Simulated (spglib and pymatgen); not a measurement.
Simulated powder pattern, Fe Kα, λ = 1.93735 Å (kinematic, ideal powder, no thermal factors, no anomalous dispersion; the 14 strongest lines at most, above 1 %, up to 2θ = 90°):

```
2θ (°)  I/Imax (%)
------  ----------
15.26           40
15.92           12
25.68          9.8
32.15           50
32.27          100
42.11           13
42.22           14
42.28           28
42.33           24
49.83           37
50.19           18
55.54           12
55.75           24
60.86           17
```

Which structure gives this pattern?
A) CaInI3, Cmcm (No. 63), a = 4.6186 Å, b = 15.1339 Å, c = 11.7255 Å, α = β = γ = 90.00°
B) CaPbI4, C2/m (No. 12), a = 16.6140 Å, b = 4.5678 Å, c = 7.9842 Å, α = γ = 90.00°, β = 118.58°
C) BaCa2I6, P-31m (No. 162), a = b = 8.0378 Å, c = 7.6408 Å, α = β = 90.00°, γ = 120.00°
D) Ca3PbSe4, Pmmm (No. 47), a = 4.2446 Å, b = 6.0258 Å, c = 8.5227 Å, α = β = γ = 90.00°

B, CaPbI4, C2/m (No. 12), a = 16.6140 Å, b = 4.5678 Å, c = 7.9842 Å, α = γ = 90.00°, β = 118.58°

Other candidates: CaInI3, DFT-relaxed, Materials Project mp-1206105; BaCa2I6, DFT-relaxed, Materials Project mp-757074; Ca3PbSe4, DFT-relaxed, Materials Project mp-1227810.

Structure: Materials Project mp-753670, relaxed with DFT. Analysis: spglib and pymatgen, 0.01 Å.
